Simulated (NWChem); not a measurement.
|  | SMILES | formula | geometry optimised at |
|---|---|---|---|
| A | C1=NCO[SiH2]1 | C2H5NOSi | PBE0/def2-SVP |
| B | [GeH][OH] | GeH2O, singlet | PBE-D3(BJ)/def2-SVP |
| C | C[C@H]([SiH2]Cl)F | C2H6ClFSi | PBE-D3(BJ)/def2-SVP |
| D | SB | BH3S | PBE0/def2-SVP |

Q: Rank by lowest singlet excitation energy, lowest first, as NWChem gives it at B3LYP/def2-SVP, TDA. Flexible species stand in one conformer each, which need not be the lowest.

A: B (3.45 eV), A (4.71 eV), D (6.21 eV), C (7.04 eV)
